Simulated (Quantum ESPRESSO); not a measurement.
Field gradients of MgO from the PAW reconstruction of the field gradient on a scalar-relativistic PBE ground state (a modified build of Quantum ESPRESSO, JTH datasets), 22.5 Ha, k-mesh 7×7×6 through Γ:

```yaml
crystal:
  lattice:
    - [3.50381, 0.00000, 0.00000]
    - [-1.75191, 3.03439, 0.00000]
    - [0.00000, 0.00000, 4.13626]
  atoms:
    - { symbol: Mg, position: [0.66667, 0.33333, 0.75000] }
    - { symbol: Mg, position: [0.33333, 0.66667, 0.25000] }
    - { symbol: O, position: [0.66667, 0.33333, 0.25000] }
    - { symbol: O, position: [0.33333, 0.66667, 0.75000] }
```
The cell was made here from a computed Materials Project entry: strained by -1 % along the unique axis and by +0.5 % across it, atoms relaxed (PBE without dispersion, pw.x of Quantum ESPRESSO, symmetry kept). The parent is MgO in P6₃/mmc; whether this form has been observed was not checked. Stability against distortions was not tested.

Vzz is the sum of three terms, each taken along its main axis: the smooth valence density, the ions (nucleus and frozen core) with the augmentation charges of all other spheres, and the all-electron minus smooth density in the atom's own sphere. The split hangs on the datasets.  Cores are frozen. Against all-electron runs on small test molecules, this scheme's |Vzz| missed by −2 to +6 % on O. Mg had no test against all-electron runs.

| site | smooth valence density | ions and other spheres | own sphere | Vzz (a.u.) |
|---|---|---|---|---|
| Mg (atoms 1, 2) | -0.078 | 0.074 | ? | ? |
| O (atoms 3, 4) | -0.086 | 0.067 | ? | ? |

Q: Complete the blanks.

A: 
- Mg (atoms 1, 2), own sphere: -0.058
- Mg (atoms 1, 2), Vzz (a.u.): -0.063
- O (atoms 3, 4), own sphere: -0.068
- O (atoms 3, 4), Vzz (a.u.): -0.087
